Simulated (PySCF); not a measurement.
Gas-phase reaction: 3 GaH₃ + C₃H₄ (propyne) + 3 CH₃NH₂ → 3 Ga(CH₃)₂NH₂ + 2 H₂

Method: PySCF energies plus ideal-gas RRHO corrections (1 bar). † marks an energy on the PBE0/def2-TZVP geometry and frequencies; other levels use their own. CCSD(T) freezes the core. 6-31G* has spherical d functions here. All species are closed-shell singlets. B3LYP is the form with VWN-RPA correlation. Ga: all electrons, no relativistic terms. Methyl groups turn as free rotors in Ga(CH₃)₂NH₂. GaH₃, Ga(CH₃)₂NH₂: computed as isolated molecules; such fragments, hydroxides, amides, oligomers or adducts are transient or little studied in the gas. CCSD(T) isn't extrapolated to the basis-set limit. The harmonic model lacks anharmonicity and excited electronic states, which grow with temperature; levels with a mode under 35 cm⁻¹ are left out. Internal rotation in CH₃NH₂ is treated as a harmonic vibration of one conformer, which makes the entropy rough.

ΔH° and ΔS° at 298 K: B3LYP/6-31G* -621 kJ, -288 J/K; BLYP/def2-TZVP† -624 kJ, -295 J/K; CCSD(T)/def2-SVP† -640 kJ, -295 J/K.

Q: With the heat capacities included, give log10 K (1 bar) at 500, 1000, 1200, 1400, 2000 K from B3LYP/6-31G*, BLYP/def2-TZVP†, CCSD(T)/def2-SVP†.

A: 
```json
[
 {"T (K)": "500", "B3LYP/6-31G*": "50.2", "BLYP/def2-TZVP†": "50.2", "CCSD(T)/def2-SVP†": "51.8"},
 {"T (K)": "1000", "B3LYP/6-31G*": "18.8", "BLYP/def2-TZVP†": "18.6", "CCSD(T)/def2-SVP†": "19.4"},
 {"T (K)": "1200", "B3LYP/6-31G*": "13.6", "BLYP/def2-TZVP†": "13.4", "CCSD(T)/def2-SVP†": "14.1"},
 {"T (K)": "1400", "B3LYP/6-31G*": "9.9", "BLYP/def2-TZVP†": "9.8", "CCSD(T)/def2-SVP†": "10.4"},
 {"T (K)": "2000", "B3LYP/6-31G*": "3.4", "BLYP/def2-TZVP†": "3.2", "CCSD(T)/def2-SVP†": "3.6"}
]
```
